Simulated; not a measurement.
# P on Cu(110): change of the work function, part 2 of 4

How does P on the hollow site change the work function of Cu(110) as the layer fills?

Plane-wave DFT, PBE, built-in PAW.

So far, work function, upper face (eV): step 2 (the clean slab) 4.43.

### 3. Adsorbate added, k-mesh 4×4×1, coverage 0.111 ML

System of this step: Cu36P (P/Cu(110)). The cell holds 37 atoms: 36 Cu and 1 P. Cell: a = 10.830 Å, b = 7.658 Å, c = 22.878 Å, α = 90.0°, β = 90.0°, γ = 90.0°. Vacuum lies along c.

The clean slab as it ended is repeated in the plane and the adsorbate is set on one face; the cell's size fixes the coverage, and the k-mesh shrinks with it to keep the sampling density about even. Adsorbate and upper layers relax, since the dipole depends on the height.

input.yaml reads:

```yaml
crystal:
  lattice:
    - [10.83, 0.0, 0.0]
    - [0.0, 7.6579664403, 0.0]
    - [0.0, 0.0, 22.8780594899]
  atoms:
    - { symbol: Cu, position: [0.1666666667, 0.1666666667, 0.3933900077] }
    - { symbol: Cu, position: [0.0, 0.0, 0.4491782944] }
    - { symbol: Cu, position: [0.1666666667, 0.1666666667, 0.5082902979] }
    - { symbol: Cu, position: [0.0, 0.0, 0.5592712463] }
    - { symbol: Cu, position: [0.1666666667, 0.5, 0.3933900077] }
    - { symbol: Cu, position: [0.0, 0.3333333333, 0.4491782944] }
    - { symbol: Cu, position: [0.1666666667, 0.5, 0.5082902979] }
    - { symbol: Cu, position: [0.0, 0.3333333333, 0.5592712463] }
    - { symbol: Cu, position: [0.1666666667, 0.8333333333, 0.3933900077] }
    - { symbol: Cu, position: [0.0, 0.6666666667, 0.4491782944] }
    - { symbol: Cu, position: [0.1666666667, 0.8333333333, 0.5082902979] }
    - { symbol: Cu, position: [0.0, 0.6666666667, 0.5592712463] }
    - { symbol: Cu, position: [0.5, 0.1666666667, 0.3933900077] }
    - { symbol: Cu, position: [0.3333333333, 0.0, 0.4491782944] }
    - { symbol: Cu, position: [0.5, 0.1666666667, 0.5082902979] }
    - { symbol: Cu, position: [0.3333333333, 0.0, 0.5592712463] }
    - { symbol: Cu, position: [0.5, 0.5, 0.3933900077] }
    - { symbol: Cu, position: [0.3333333333, 0.3333333333, 0.4491782944] }
    - { symbol: Cu, position: [0.5, 0.5, 0.5082902979] }
    - { symbol: Cu, position: [0.3333333333, 0.3333333333, 0.5592712463] }
    - { symbol: Cu, position: [0.5, 0.8333333333, 0.3933900077] }
    - { symbol: Cu, position: [0.3333333333, 0.6666666667, 0.4491782944] }
    - { symbol: Cu, position: [0.5, 0.8333333333, 0.5082902979] }
    - { symbol: Cu, position: [0.3333333333, 0.6666666667, 0.5592712463] }
    - { symbol: Cu, position: [0.8333333333, 0.1666666667, 0.3933900077] }
    - { symbol: Cu, position: [0.6666666667, 0.0, 0.4491782944] }
    - { symbol: Cu, position: [0.8333333333, 0.1666666667, 0.5082902979] }
    - { symbol: Cu, position: [0.6666666667, 0.0, 0.5592712463] }
    - { symbol: Cu, position: [0.8333333333, 0.5, 0.3933900077] }
    - { symbol: Cu, position: [0.6666666667, 0.3333333333, 0.4491782944] }
    - { symbol: Cu, position: [0.8333333333, 0.5, 0.5082902979] }
    - { symbol: Cu, position: [0.6666666667, 0.3333333333, 0.5592712463] }
    - { symbol: Cu, position: [0.8333333333, 0.8333333333, 0.3933900077] }
    - { symbol: Cu, position: [0.6666666667, 0.6666666667, 0.4491782944] }
    - { symbol: Cu, position: [0.8333333333, 0.8333333333, 0.5082902979] }
    - { symbol: Cu, position: [0.6666666667, 0.6666666667, 0.5592712463] }
    - { symbol: P, position: [0.1666666667, 0.1666666667, 0.6066099923] }
kpoints:
  mp_grid: { grid: [4, 4, 1] }
hamiltonian:
  xc: pbe
scf:
  occupations: { method: fermi_dirac, width: 0.1 }
  convergence: { dr2_threshold: 1.0e-08 }
efield:
  axis: 3
  dipole_correction: true
  ramp_position: 0.97
  ramp_width: 0.06
relax:
  f_tol: 0.02
  max_steps: 60
  constraints:
    - { sites: [0, 1, 4, 5, 8, 9, 12, 13, 16, 17, 20, 21, 24, 25, 28, 29, 32, 33] }
output:
  write_potential: true
  write_density: true
  volumetric_format: npy
```

Command:

```console
$ dft run input.yaml --threads 4 --pin off --max-ram 16384MiB --backend cpu --events-out ev --progress --plain --runs-dir out
```

Numbers of over 12 decimals in the logs are rounded to 6 here.

What it wrote:

```text
[...]
Crystal: 37 atoms, lattice volume = 1897.410 Å³
Basis set: ecut = 420 eV, 37113 PW (Γ), exchange–correlation on 150×108×320 points (8 copies of the dense FFT grid, shifted against one another)
Bands: 414, of which v1, the nominal top of the filled ones, is band 345 counted from 1 (344 counted from 0)
Symmetry: 4 space group operations
[...]
k-points: 9 of 16
[...]
SCF iter   1: F=—  HF=-239246.368111 eV  |F-HF|=—  |Δ(HF+E_count)|=         —  Δρ=2.12e-3  dr2=3.23e-1  ethr=1.77e-3  p=-0.143 e·Å  D=-1.36e-2 V/Å  ΔV_dip=0.31 eV  dr2_dipole=4.02e-3  V_vac-E_F(+/−)=4.60/4.29 eV  ⟨swp⟩=11.9  Hψ=19836  notcnv=0  defer=160
[...]
SCF iter  14: F=-239246.363977 eV  HF=-239246.363977 eV  |F-HF|=6.26e-8  |Δ(HF+E_count)|=   3.58e-9  Δρ=3.04e-7  dr2=2.64e-9  ethr=1.45e-12  p=-0.126 e·Å  D=-1.20e-2 V/Å  ΔV_dip=0.27 eV  dr2_dipole=2.28e-10  V_vac-E_F(+/−)=4.67/4.40 eV  ⟨swp⟩=8.1  Hψ=21845  notcnv=0
SCF 1 converged in 14 iterations: F = -239246.363977 eV  dr2 = 2.64e-9
[...]
relax step   1: F+E_penalty+E_count = -239246.36397702 eV  Δ(F+E_penalty+E_count) = +0.000e0 eV  max|allowed force component| = 1.008e0 eV/Å  Δτ_max = 0.0000 Å  (14 SCF iters, accepted)
[...]
SCF iter  11: F=-239246.466778 eV  HF=-239246.466778 eV  |F-HF|=2.50e-8  |Δ(HF+E_count)|=   3.38e-8  Δρ=2.54e-7  dr2=1.28e-9  ethr=1.45e-12  p=-0.126 e·Å  D=-1.20e-2 V/Å  ΔV_dip=0.27 eV  dr2_dipole=7.35e-11  V_vac-E_F(+/−)=4.66/4.39 eV  ⟨swp⟩=8.1  Hψ=22619  notcnv=0
SCF 2 converged in 11 iterations: F = -239246.466778 eV  dr2 = 1.28e-9
relax step   2: F+E_penalty+E_count = -239246.46677786 eV  Δ(F+E_penalty+E_count) = -1.028e-1 eV  max|allowed force component| = 8.040e-1 eV/Å  Δτ_max = 0.0476 Å  (11 SCF iters, accepted)
SCF iter   1: F=—  HF=-239246.688519 eV  |F-HF|=—  |Δ(HF+E_count)|=         —  Δρ=5.14e-3  dr2=2.97e-1  ethr=3.08e-4  p=-0.126 e·Å  D=-1.20e-2 V/Å  ΔV_dip=0.27 eV  dr2_dipole=3.98e-3  V_vac-E_F(+/−)=4.65/4.37 eV  ⟨swp⟩=6.9  Hψ=13334  notcnv=0  defer=231
[...]
SCF iter  14: F=-239246.580540 eV  HF=-239246.580540 eV  |F-HF|=5.29e-8  |Δ(HF+E_count)|=   2.92e-8  Δρ=3.60e-7  dr2=2.30e-9  ethr=1.45e-12  p=-0.126 e·Å  D=-1.20e-2 V/Å  ΔV_dip=0.27 eV  dr2_dipole=5.76e-11  V_vac-E_F(+/−)=4.63/4.36 eV  ⟨swp⟩=8.0  Hψ=22603  notcnv=0
SCF 3 converged in 14 iterations: F = -239246.580540 eV  dr2 = 2.30e-9
relax step   3: F+E_penalty+E_count = -239246.58053966 eV  Δ(F+E_penalty+E_count) = -1.138e-1 eV  max|allowed force component| = 3.252e-1 eV/Å  Δτ_max = 0.1880 Å  (14 SCF iters, accepted)
[...]
relax step   4: F+E_penalty+E_count = -239246.57468370 eV  Δ(F+E_penalty+E_count) = +5.856e-3 eV  max|allowed force component| = 2.190e-1 eV/Å  Δτ_max = 0.1119 Å  (13 SCF iters, rejected (line search))
SCF iter   1: F=—  HF=-239246.622133 eV  |F-HF|=—  |Δ(HF+E_count)|=         —  Δρ=2.52e-3  dr2=7.16e-2  ethr=8.63e-5  p=-0.129 e·Å  D=-1.23e-2 V/Å  ΔV_dip=0.28 eV  dr2_dipole=1.00e-3  V_vac-E_F(+/−)=4.65/4.37 eV  ⟨swp⟩=6.4  Hψ=12796  notcnv=0  defer=223
[...]
SCF iter  13: F=-239246.597977 eV  HF=-239246.597977 eV  |F-HF|=2.50e-8  |Δ(HF+E_count)|=   5.73e-8  Δρ=4.63e-7  dr2=5.26e-9  ethr=1.45e-12  p=-0.128 e·Å  D=-1.22e-2 V/Å  ΔV_dip=0.28 eV  dr2_dipole=4.14e-10  V_vac-E_F(+/−)=4.64/4.37 eV  ⟨swp⟩=7.0  Hψ=23835  notcnv=0
SCF 5 converged in 13 iterations: F = -239246.597977 eV  dr2 = 5.26e-9
[...]
relax step   5: F+E_penalty+E_count = -239246.59797672 eV  Δ(F+E_penalty+E_count) = -1.744e-2 eV  max|allowed force component| = 1.816e-2 eV/Å  Δτ_max = 0.0560 Å  (13 SCF iters, accepted)
NSCF: frozen V_eff on 9 k-points
the band table was solved once a step of the walk had ended and its energy, with any forces and stress, was formed, with the checks that follow a solve (15532 applications of the Hamiltonian). They found nothing against the state; the energy, forces and stress were not computed again (output.eigenvalues in the input reference)
WARN: The output density's exchange-correlation potential varies sharply where the density is thin. Do not read a vacuum level from v_tot or v_xc, or from such a field of the output density. On a cell that repeats whose density bears no net charge and no dipole along the vacuum's axis use v_es (v_loc + v_h of the components); under efield.dipole_correction with no amplitude use v_es + v_field, which holds any externa [...]
SCF converged after 13 iterations
Free energy (F): -239246.597977 eV
[...]
Internal energy: -239246.106454 eV  (E = F + TS)
E sigma→0 (E₀):  -239246.352215 eV
Entropy (-TS):   -0.491523 eV (-13.284 meV/atom)
Fermi energy:    0.422854 eV
Dipole field:    D = -0.012159 V/Å  (p = -0.127499 e·Å, saw-weighted, corrected)
Work function:   Φ+ = 4.6448 eV   Φ− = 4.3666 eV
[...]
--- Forces (eV/Å), atoms counted from 1 ---
  atom   1  Cu     0.00000000     0.00000000     0.19211591
  atom   2  Cu    -0.16731870    -0.08919630    -0.39842855
  atom   3  Cu     0.00000000     0.00000000     0.01816090
  atom   4  Cu    -0.00540577    -0.01243039     0.00588399
  atom   5  Cu     0.00000000     0.04482056     0.38464557
  atom   6  Cu    -0.16731870     0.08919630    -0.39842855
  atom   7  Cu     0.00000000    -0.00180002     0.00070498
  atom   8  Cu    -0.00540577     0.01243039     0.00588399
  atom   9  Cu     0.00000000    -0.04482056     0.38464557
  atom  10  Cu    -0.07512456     0.00000000    -0.42583984
  atom  11  Cu     0.00000000     0.00180002     0.00070498
  atom  12  Cu    -0.00026138     0.00000000     0.00081621
  atom  13  Cu     0.03265563     0.00000000     0.39332737
  atom  14  Cu     0.16731870    -0.08919630    -0.39842855
  atom  15  Cu     0.00438342     0.00000000     0.00051034
  atom  16  Cu     0.00540577    -0.01243039     0.00588399
  atom  17  Cu     0.00346902     0.01594661     0.42257510
  atom  18  Cu     0.16731870     0.08919630    -0.39842855
  atom  19  Cu     0.00111899     0.00315351     0.00042674
  atom  20  Cu     0.00540577     0.01243039     0.00588399
  atom  21  Cu     0.00346902    -0.01594661     0.42257510
  atom  22  Cu     0.07512456     0.00000000    -0.42583984
  atom  23  Cu     0.00111899    -0.00315351     0.00042674
  atom  24  Cu     0.00026138     0.00000000     0.00081621
  atom  25  Cu    -0.03265563     0.00000000     0.39332737
  atom  26  Cu     0.00000000    -0.03480982    -0.37374650
  atom  27  Cu    -0.00438342     0.00000000     0.00051034
  atom  28  Cu     0.00000000     0.00154169    -0.00301143
  atom  29  Cu    -0.00346902     0.01594661     0.42257510
  atom  30  Cu     0.00000000     0.03480982    -0.37374650
  atom  31  Cu    -0.00111899     0.00315351     0.00042674
  atom  32  Cu     0.00000000    -0.00154169    -0.00301143
  atom  33  Cu    -0.00346902    -0.01594661     0.42257510
  atom  34  Cu     0.00000000     0.00000000    -0.28082701
  atom  35  Cu    -0.00111899    -0.00315351     0.00042674
  atom  36  Cu     0.00000000     0.00000000    -0.00108791
  atom  37  P      0.00000000     0.00000000    -0.00503558
  max |Σ_I F_I| component: 3.12e-5 eV/Å
--- Band table (eV; the first three rows and the last of 9) ---
  k-point 0: bands = [... 341 lower, -0.2200, -0.0445, -0.0200, 0.3072, 0.5040, 0.5933, 0.6483, 0.9564, ... 65 higher]
  k-point 1: bands = [... 341 lower, -0.1595, -0.0208, 0.1028, 0.2266, 0.4354, 0.7725, 1.0460, 1.1236, ... 65 higher]
  k-point 2: bands = [... 341 lower, 0.4277, 0.4717, 0.4907, 0.5260, 0.5911, 0.6725, 0.7777, 0.8791, ... 65 higher]
  k-point 8: bands = [... 341 lower, 0.5060, 0.5192, 0.5748, 0.5954, 0.6356, 0.6416, 0.6989, 0.8840, ... 65 higher]
--- Relaxed structure (5 steps of the walk, 4 accepted, 0 SCFs on fresh bases) ---
  F+E_penalty+E_count = -239246.59797672 eV   max|allowed force component| = 1.816e-2 eV/Å
  atoms:
    - { symbol: Cu, position: [0.166667, 0.166667, 0.393390] }
    - { symbol: Cu, position: [1.6666659794015235e-11, 1.6666659794015232e-11, 0.4491782944] }
    - { symbol: Cu, position: [0.166667, 0.166667, 0.500436] }
    - { symbol: Cu, position: [0.00806752, -0.000831429, 0.562320] }
    - { symbol: Cu, position: [0.166667, 0.500000, 0.393390] }
    - { symbol: Cu, position: [1.6666659794015235e-11, 0.333333, 0.4491782944] }
    - { symbol: Cu, position: [0.166667, 0.503192, 0.506348] }
    - { symbol: Cu, position: [0.00806752, 0.334165, 0.562320] }
    - { symbol: Cu, position: [0.166667, 0.833333, 0.393390] }
    - { symbol: Cu, position: [1.6666659794015235e-11, 0.666667, 0.4491782944] }
    - { symbol: Cu, position: [0.166667, 0.830141, 0.506348] }
    - { symbol: Cu, position: [0.000174855, 0.666667, 0.558911] }
    - { symbol: Cu, position: [0.500000, 0.166667, 0.393390] }
    - { symbol: Cu, position: [0.333333, 1.6666659794015232e-11, 0.4491782944] }
    - { symbol: Cu, position: [0.496962, 0.166667, 0.508793] }
    - { symbol: Cu, position: [0.325266, -0.000831429, 0.562320] }
    - { symbol: Cu, position: [0.500000, 0.500000, 0.393390] }
    - { symbol: Cu, position: [0.333333, 0.333333, 0.4491782944] }
    - { symbol: Cu, position: [0.497204, 0.496894, 0.509159] }
    - { symbol: Cu, position: [0.325266, 0.334165, 0.562320] }
    - { symbol: Cu, position: [0.500000, 0.833333, 0.393390] }
    - { symbol: Cu, position: [0.333333, 0.666667, 0.4491782944] }
    - { symbol: Cu, position: [0.497204, 0.836440, 0.509159] }
    - { symbol: Cu, position: [0.333158, 0.666667, 0.558911] }
    - { symbol: Cu, position: [0.833333, 0.166667, 0.393390] }
    - { symbol: Cu, position: [0.666667, 1.6666659794015232e-11, 0.4491782944] }
    - { symbol: Cu, position: [0.836371, 0.166667, 0.508793] }
    - { symbol: Cu, position: [0.666667, 0.000585931, 0.558328] }
    - { symbol: Cu, position: [0.833333, 0.500000, 0.393390] }
    - { symbol: Cu, position: [0.666667, 0.333333, 0.4491782944] }
    - { symbol: Cu, position: [0.836129, 0.496894, 0.509159] }
    - { symbol: Cu, position: [0.666667, 0.332747, 0.558328] }
    - { symbol: Cu, position: [0.833333, 0.833333, 0.393390] }
    - { symbol: Cu, position: [0.666667, 0.666667, 0.4491782944] }
    - { symbol: Cu, position: [0.836129, 0.836440, 0.509159] }
    - { symbol: Cu, position: [0.666667, 0.666667, 0.557997] }
    - { symbol: P, position: [0.166667, 0.166667, 0.602885] }
```

Elapsed: 42 min, on 4 threads of Arm Neoverse V1, shared host; peak memory 12 GiB.

Step by step:

```
step  energy less that of the first step (eV)  largest force component (eV/Å)
   1                                   0.0000                          1.0077
   2                                  -0.1028                          0.8040
   3                                  -0.2166                          0.3252
   4                                  -0.2107                          0.2190
   5                                  -0.2340                          0.0182
```

Relaxation step 4 was tried and not accepted.

The run keeps the 4 symmetry operations that it works with, so distortions that break them were not tested.

The atoms that moved most (Å):

```
atom      dx      dy      dz  length
 Cu3   0.000   0.000  -0.180   0.180
Cu16  -0.087  -0.006   0.070   0.112
Cu20  -0.087   0.006   0.070   0.112
 Cu4   0.087  -0.006   0.070   0.112
 Cu8   0.087   0.006   0.070   0.112
 P37   0.000   0.000  -0.085   0.085
Cu11   0.000  -0.024  -0.044   0.051
 Cu7   0.000   0.024  -0.044   0.051
```

The relaxed structure:

```cif
data_structure
_symmetry_space_group_name_H-M 'P 1'
_symmetry_Int_Tables_number 1
_cell_length_a 10.8300
_cell_length_b 7.6580
_cell_length_c 22.8781
_cell_angle_alpha 90.000
_cell_angle_beta 90.000
_cell_angle_gamma 90.000
_cell_volume 1897.41
loop_
_atom_site_label
_atom_site_type_symbol
_atom_site_fract_x
_atom_site_fract_y
_atom_site_fract_z
_atom_site_occupancy
Cu1 Cu 0.16667 0.16667 0.39339 1
Cu2 Cu 0.00000 0.00000 0.44918 1
Cu3 Cu 0.16667 0.16667 0.50044 1
Cu4 Cu 0.00807 0.99917 0.56232 1
Cu5 Cu 0.16667 0.50000 0.39339 1
Cu6 Cu 0.00000 0.33333 0.44918 1
Cu7 Cu 0.16667 0.50319 0.50635 1
Cu8 Cu 0.00807 0.33416 0.56232 1
Cu9 Cu 0.16667 0.83333 0.39339 1
Cu10 Cu 0.00000 0.66667 0.44918 1
Cu11 Cu 0.16667 0.83014 0.50635 1
Cu12 Cu 0.00017 0.66667 0.55891 1
Cu13 Cu 0.50000 0.16667 0.39339 1
Cu14 Cu 0.33333 0.00000 0.44918 1
Cu15 Cu 0.49696 0.16667 0.50879 1
Cu16 Cu 0.32527 0.99917 0.56232 1
Cu17 Cu 0.50000 0.50000 0.39339 1
Cu18 Cu 0.33333 0.33333 0.44918 1
Cu19 Cu 0.49720 0.49689 0.50916 1
Cu20 Cu 0.32527 0.33416 0.56232 1
Cu21 Cu 0.50000 0.83333 0.39339 1
Cu22 Cu 0.33333 0.66667 0.44918 1
Cu23 Cu 0.49720 0.83644 0.50916 1
Cu24 Cu 0.33316 0.66667 0.55891 1
Cu25 Cu 0.83333 0.16667 0.39339 1
Cu26 Cu 0.66667 0.00000 0.44918 1
Cu27 Cu 0.83637 0.16667 0.50879 1
Cu28 Cu 0.66667 0.00059 0.55833 1
Cu29 Cu 0.83333 0.50000 0.39339 1
Cu30 Cu 0.66667 0.33333 0.44918 1
Cu31 Cu 0.83613 0.49689 0.50916 1
Cu32 Cu 0.66667 0.33275 0.55833 1
Cu33 Cu 0.83333 0.83333 0.39339 1
Cu34 Cu 0.66667 0.66667 0.44918 1
Cu35 Cu 0.83613 0.83644 0.50916 1
Cu36 Cu 0.66667 0.66667 0.55800 1
P37 P 0.16667 0.16667 0.60288 1
```

Numbers from this step:

```
energy at zero smearing        : -239246.3522 eV
work function, upper face      : 4.645 eV
work function, lower face      : 4.367 eV
dipole along the normal        : -0.1275 e·Å
step between the vacuum levels : 0.2782 eV
```

Running mean over 1.276 Å of the planar mean; the ramp of the sawtooth is left out. Electron's electrostatic potential energy less the Fermi level against z:

```
z (Å)  electron's electrostatic potential energy less the Fermi level (eV)
  3.5                                                                 4.37
  4.0                                                                 4.37
  4.5                                                                 4.37
  5.0                                                                 4.36
  5.5                                                                 4.36
  6.0                                                                 4.34
  6.5                                                                 4.29
  7.0                                                                 4.12
  7.5                                                                 3.48
  8.0                                                                0.937
  8.5                                                                -3.85
  9.0                                                                -7.54
  9.5                                                                -8.50
 10.0                                                                -8.67
 10.5                                                                -8.48
 11.0                                                                -8.34
 11.5                                                                -8.73
 12.0                                                                -9.35
 12.5                                                                -9.15
 13.0                                                                -7.35
 13.5                                                                -3.20
 14.0                                                                 1.11
 14.5                                                                 3.28
 15.0                                                                 4.22
 15.5                                                                 4.54
 16.0                                                                 4.62
 16.5                                                                 4.64
 17.0                                                                 4.64
 17.5                                                                 4.64
 18.0                                                                 4.64
 18.5                                                                 4.64
 19.0                                                                 4.64
 19.5                                                                 4.64
```

The relaxation took 5 steps and lowered the energy by 0.23 eV; the largest force on the free atoms ends at 0.018 eV/Å.

The covered face has 4.64 eV, +0.21 eV against the clean one; the bare back face has moved by -0.06 eV, a measure of how thin the slab is.

(Part 2 of 4 ends here.)

[Logs are printed without paths, hosts, clocks, repeated set-up lines and the standing remarks that a program may print on its own settings, such as how far it seeks lower states.]

[Hosts, paths, dates, database ids (printed as entryN), source tags and the programs' standing remarks are cut or masked in the printed files.]

[Maps of the electrostatic potential energy from the program leave out the sawtooth potential of an applied field or a dipole correction, so their vacuum need not be flat; planar profiles and work functions include it.]
